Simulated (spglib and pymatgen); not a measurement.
```
CELL_PARAMETERS angstrom
      5.95988     0.00000     0.00000
      0.00000     3.79958     0.00000
      0.00000     0.00000     7.02104
ATOMIC_POSITIONS crystal
  Co 0.14305 0.75000 0.93763
  Co 0.85695 0.25000 0.06237
  Co 0.35695 0.25000 0.43763
  Co 0.64305 0.75000 0.56237
  As 0.26249 0.75000 0.62471
  As 0.73751 0.25000 0.37529
  As 0.23751 0.25000 0.12471
  As 0.76249 0.75000 0.87529
  Rh 0.46552 0.25000 0.82954
  Rh 0.53448 0.75000 0.17046
  Rh 0.03448 0.75000 0.32954
  Rh 0.96552 0.25000 0.67046
```

### Question
Give it as an XYZ file.

### Answer

```xyz
12
Lattice="5.9599 0.0000 0.0000 0.0000 3.7996 0.0000 0.0000 0.0000 7.0210" Properties=species:S:1:pos:R:3 pbc="T T T"
Co     0.8526     2.8497     6.5831
Co     5.1073     0.9499     0.4379
Co     2.1274     0.9499     3.0726
Co     3.8325     2.8497     3.9484
As     1.5644     2.8497     4.3861
As     4.3955     0.9499     2.6349
As     1.4155     0.9499     0.8756
As     4.5443     2.8497     6.1454
Rh     2.7744     0.9499     5.8242
Rh     3.1854     2.8497     1.1968
Rh     0.2055     2.8497     2.3137
Rh     5.7544     0.9499     4.7073
```

Structure: Materials Project mp-22546, relaxed with DFT. Analysis: spglib and pymatgen, 0.01 Å.
